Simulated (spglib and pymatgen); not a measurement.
```cif
data_Cl6Hf6N6
_chemical_formula_sum 'Hf6 N6 Cl6'
_space_group_name_H-M_alt 'R-3m :H'
_space_group_IT_number 166
_space_group_name_Hall '-R 3 2"'
_cell_length_a 3.56459
_cell_length_b 3.56459
_cell_length_c 28.56947
_cell_angle_alpha 90.000
_cell_angle_beta 90.000
_cell_angle_gamma 120.000
loop_
_atom_site_label
_atom_site_type_symbol
_atom_site_symmetry_multiplicity
_atom_site_Wyckoff_symbol
_atom_site_fract_x
_atom_site_fract_y
_atom_site_fract_z
_atom_site_occupancy
Hf1 Hf 6 c 0.00000 0.00000 0.12123 1
N1 N 6 c 0.00000 0.00000 0.19656 1
Cl1 Cl 6 c 0.00000 0.00000 0.39139 1
```

### Question
Do the factor-group analysis of the Γ-point phonons.

### Answer
Point group -3m, 6 atoms in the primitive cell, 18 modes. Γ = 3A1g + 3Eg + 3A2u + 3Eu. Acoustic: A2u + Eu. IR active: 2A2u + 2Eu. Raman active: 3A1g + 3Eg. Silent: none. (Labels as in phonopy's character tables, standard setting.)

The structure is the DFT-relaxed one (GGA, GGA+U or r2SCAN) of Materials Project entry mp-541911. Analysis: spglib and pymatgen, 0.01 Å.
